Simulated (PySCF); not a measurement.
Gas-phase reaction: 3 Sn(CH₃)₄ + 3 C ⇌ 3 SnH₂ + 5 C₃H₆ (propylene)

Energies from PySCF (xtb for GFN2), thermal terms from the rigid-rotor harmonic-oscillator model, ideal gas at 1 bar. † marks an energy on the PBE0/def2-TZVP geometry and frequencies; other levels use their own. MP2 and CCSD(T) freeze the core. Open shells (unrestricted): C (multiplicity 3); the rest are closed-shell singlets. GFN2 has no spin-polarisation term. Spin-orbit splitting is ignored; it lowers the true energy and changes the entropy of C. Sn: scalar-relativistic def2 core potential, no spin-orbit coupling. SnH₂: computed as isolated molecules; such fragments, hydroxides, amides, oligomers or adducts are transient or little studied in the gas. MP2 isn't extrapolated to the basis-set limit. CCSD(T) isn't extrapolated to the basis-set limit.

| level | ΔH°(298 K), kJ |
|---|---|
| BLYP/def2-TZVP† | -1504 |
| CCSD(T)/def2-SVP† | -1350 |
| GFN2-xTB | -2857 |
| HF/def2-TZVP† | (withheld) |
| M06-2X/def2-TZVP† | (withheld) |
| MP2/def2-SVP† | (withheld) |
| PBE/def2-SVP | (withheld) |
| PBE/def2-TZVP† | -1459 |
| PBE0/def2-TZVP | -1350 |
| LDA/def2-TZVP† | -1566 |
| ωB97X-V/def2-TZVP† | -1254 |

Q: Complete the blanks.

A: 
- HF/def2-TZVP†, ΔH°(298 K), kJ: -937
- M06-2X/def2-TZVP†, ΔH°(298 K), kJ: -1261
- MP2/def2-SVP†, ΔH°(298 K), kJ: -1312
- PBE/def2-SVP, ΔH°(298 K), kJ: -1559
